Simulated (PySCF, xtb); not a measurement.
C5H6O2, SMILES C=CO[C@H]1OC=C1.

GFN2-xTB run with xtb at its own geometry gives an orbital gap of 4.65 eV and a dipole moment of 1.15 D.

Geometry: ωB97X-D3(BJ)/def2-SVP. The structure was generated by enumeration; whether it is a known compound was not checked. One conformer was computed; it need not be the lowest.

Question: What does CAM-B3LYP/def2-TZVP (PySCF) give? (An estimate is asked for; the answer gives what the named calculation found.)

Answer: gap 9.41 eV (levels -8.23 and 1.18 eV), dipole 1.11 D.
